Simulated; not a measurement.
```xyz
36
Lattice="19.902 0.000 0.000 0.000 20.290 0.000 0.000 0.000 13.340" Properties=species:S:1:pos:R:3 subject="A ladder of settings on 2H-TaSe2 hexagonal flake, bare edges (36 atoms)" method="Kohn-Sham DFT, PBE, PAW (set soft_2, large core), plane waves (and 4 further levels or steps)" program="unnamed code" settings_of_one_run="cutoff 420 eV, 1×1×1 k-mesh, Gaussian occupations, smearing width 0.05 eV" cost="8 runs, 6.8 min in all on 8 threads of Arm Neoverse V1, shared host (the runs of this entry)" notes="The program’s warnings: datasets by core and xc potential rough in thin density. At 36 atoms the run with support functions medium takes roughly 3.5 times the time of plane waves (whose run also made extra analyses, so the like-for-like ratio is larger), in 25 SCF cycles against 21. 4 levels are partly filled, by over 2 % (at Γ alone): no clear gap opens at this level. Levels of broken or missing bonds inside a gap of the host would look the same. The geometry was built by rule, was displaced at random and isn’t relaxed at this level: its force components are 1.0 eV/Å r.m.s. Beside vacuum, support functions can miss their usual error bounds without a warning. The main run has no spin polarisation, so any moments at edges, vacancies or dangling bonds can’t form in it. Spin–orbit coupling is left out, which matters for the levels of the heavy elements." free_energy_per_atom="-5029.7718 eV/atom" r_m_s_force_component="1.012 eV/Å" wall_time_of_the_7_dft_runs="6.8 min"
Se    8.940    5.012    8.327
Se    8.929    4.995    5.007
Ta    5.048    8.435    6.651
Se    5.962    6.709    8.345
Se    5.975    6.725    4.967
Ta    7.981    6.726    6.658
Se    8.949    8.441    8.352
Se    8.948    8.410    5.031
Ta    4.984   11.847    6.668
Se    5.992   10.163    8.309
Se    5.959   10.172    5.000
Ta    7.971   10.153    6.662
Se    8.968   11.831    8.352
Se    8.975   11.851    5.004
Se    5.981   13.564    8.325
Se    5.985   13.545    4.995
Ta    7.975   13.558    6.689
Se    8.970   15.288    8.322
Se    8.943   15.284    5.024
Ta   10.953    5.001    6.685
Ta   10.941    8.453    6.659
Se   11.930    6.703    8.359
Se   11.897    6.718    5.013
Ta   13.914    6.742    6.641
Se   14.880    8.446    8.345
Se   14.912    8.423    5.006
Ta   10.961   11.854    6.668
Se   11.988   10.172    8.325
Se   11.929   10.137    5.016
Ta   13.952   10.139    6.671
Se   14.895   11.846    8.332
Se   14.957   11.900    4.983
Ta   10.932   15.254    6.651
Se   11.940   13.542    8.338
Se   11.944   13.598    4.996
Ta   13.965   13.579    6.650
```

[Logs are printed without paths, hosts, clocks, repeated set-up lines and the standing remarks that a program may print on its own settings, such as how far it seeks lower states.]

[Hosts, paths, dates, database ids (printed as entryN), source tags and the programs' standing remarks are cut or masked in the printed files.]
